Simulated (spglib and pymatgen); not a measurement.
# K2CdH4(SeO5)2 in P-1

Space group P-1 (No. 2); a = 6.7086 Å, b = 7.6997 Å, c = 11.5907 Å, α = 72.15°, β = 74.46°, γ = 70.04°

| atom | site | symmetry | x | y | z |
|---|---|---|---|---|---|
| K | 2i | 1 | 0.2020 | 0.2522 | 0.5989 |
| K | 2i | 1 | 0.7298 | 0.2667 | 0.0787 |
| Cd | 2i | 1 | 0.2484 | 0.0264 | 0.2513 |
| H | 2i | 1 | 0.3016 | 0.6391 | 0.3430 |
| H | 2i | 1 | 0.3370 | 0.6886 | 0.1983 |
| H | 2i | 1 | 0.3527 | 0.3343 | 0.2928 |
| H | 2i | 1 | 0.1688 | 0.4153 | 0.2083 |
| Se | 2i | 1 | 0.2625 | 0.2347 | 0.9159 |
| Se | 2i | 1 | 0.7389 | 0.2313 | 0.4246 |
| O | 2i | 1 | 0.0450 | 0.3969 | 0.8687 |
| O | 2i | 1 | 0.5606 | 0.6634 | 0.0741 |
| O | 2i | 1 | 0.1809 | 0.0949 | 0.0521 |
| O | 2i | 1 | 0.3789 | 0.0934 | 0.8152 |
| O | 2i | 1 | 0.1213 | 0.6508 | 0.5464 |
| O | 2i | 1 | 0.5052 | 0.3750 | 0.3839 |
| O | 2i | 1 | 0.6804 | 0.0608 | 0.5493 |
| O | 2i | 1 | 0.8777 | 0.1207 | 0.3093 |
| O | 2i | 1 | 0.2299 | 0.7200 | 0.2728 |
| O | 2i | 1 | 0.3047 | 0.3164 | 0.2239 |

Question: List all atoms of the conventional cell.

Answer: 38 atoms, in fractional coordinates:

```tsv
atom	x	y	z
K	0.2020	0.2522	0.5989
K	0.7980	0.7478	0.4011
K	0.2702	0.7333	0.9213
K	0.7298	0.2667	0.0787
Cd	0.2484	0.0264	0.2513
Cd	0.7516	0.9736	0.7487
H	0.3016	0.6391	0.3430
H	0.6984	0.3609	0.6570
H	0.3370	0.6886	0.1983
H	0.6630	0.3114	0.8017
H	0.3527	0.3343	0.2928
H	0.6473	0.6657	0.7072
H	0.1688	0.4153	0.2083
H	0.8312	0.5847	0.7917
Se	0.2625	0.2347	0.9159
Se	0.7375	0.7653	0.0841
Se	0.2611	0.7687	0.5754
Se	0.7389	0.2313	0.4246
O	0.0450	0.3969	0.8687
O	0.9550	0.6031	0.1313
O	0.4394	0.3366	0.9259
O	0.5606	0.6634	0.0741
O	0.1809	0.0949	0.0521
O	0.8191	0.9051	0.9479
O	0.3789	0.0934	0.8152
O	0.6211	0.9066	0.1848
O	0.1213	0.6508	0.5464
O	0.8787	0.3492	0.4536
O	0.4948	0.6250	0.6161
O	0.5052	0.3750	0.3839
O	0.3196	0.9392	0.4507
O	0.6804	0.0608	0.5493
O	0.1223	0.8793	0.6907
O	0.8777	0.1207	0.3093
O	0.2299	0.7200	0.2728
O	0.7701	0.2800	0.7272
O	0.3047	0.3164	0.2239
O	0.6953	0.6836	0.7761
```

Structure: Materials Project mp-697945, relaxed with DFT. Worked out with spglib and pymatgen to 0.01 Å.
